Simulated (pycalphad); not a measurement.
An equivalent pycalphad script:

```python
from pycalphad import Database, equilibrium, calculate, variables as v
import numpy as np
db = Database('COST507.tdb')
comps = ['AL', 'CE', 'VA']
phases = ['AL11_CEND3H', 'AL11_CEND3L', 'AL2_CEND', 'AL3_CEND', 'AL_CEND', 'AL_CEND3H', 'AL_CEND3L', 'BCC_A2', 'FCC_A1', 'LIQUID']
eq = equilibrium(db, comps, phases, {v.X('CE'): 0.73, v.T: np.arange(1750, 499, -25), v.P: 101325, v.N: 1}, output=['HM', 'SM'])
```

All values are pycalphad results on the COST 507 light-alloy database (1999) (1 atm), not direct measurements. These are 1990s assessments: newer ones move some temperatures and phases. Amounts are mole fractions of atoms. Kinetics are ignored, which matters at the lower temperatures.

Results at three of the temperatures:

```
T = 1375.00 K, P = 101325 Pa, N = 1 mol of atoms
G = -131860 J/mol, H = 17343 J/mol, S = 108.51 J/(mol K)  (SER reference)
chemical potentials (J/mol): Al -126635, Ce -133793
phase             fraction      x(Al)      x(Ce)
LIQUID              1.0000     0.2700     0.7300
```

```
T = 775.00 K, P = 101325 Pa, N = 1 mol of atoms
G = -73903 J/mol, H = -11850 J/mol, S = 80.07 J/(mol K)  (SER reference)
chemical potentials (J/mol): Al -95823, Ce -65796
phase             fraction      x(Al)      x(Ce)
AL_CEND3H           0.9200     0.2500     0.7500
AL_CEND             0.0800     0.5000     0.5000
```

```
T = 675.00 K, P = 101325 Pa, N = 1 mol of atoms
G = -66115 J/mol, H = -15072 J/mol, S = 75.62 J/(mol K)  (SER reference)
chemical potentials (J/mol): Al -93509, Ce -55983
phase             fraction      x(Al)      x(Ce)
AL_CEND3H           0.9200     0.2500     0.7500
AL_CEND             0.0800     0.5000     0.5000
```

Changes of the phase set, refined by bisection:

```tsv
T (K)	phases above	phases below
954.3	liquid	AL_CEND3H + liquid
941.2	AL_CEND3H + liquid	AL_CEND + AL_CEND3H
523.1	AL_CEND + AL_CEND3H	AL_CEND + AL_CEND3L
```

Database names, with the compositions (at.%) that they take in these runs: AL_CEND3H: Ce 75 Al 25; AL_CEND: Al 50 Ce 50; AL_CEND3L: Ce 75 Al 25.
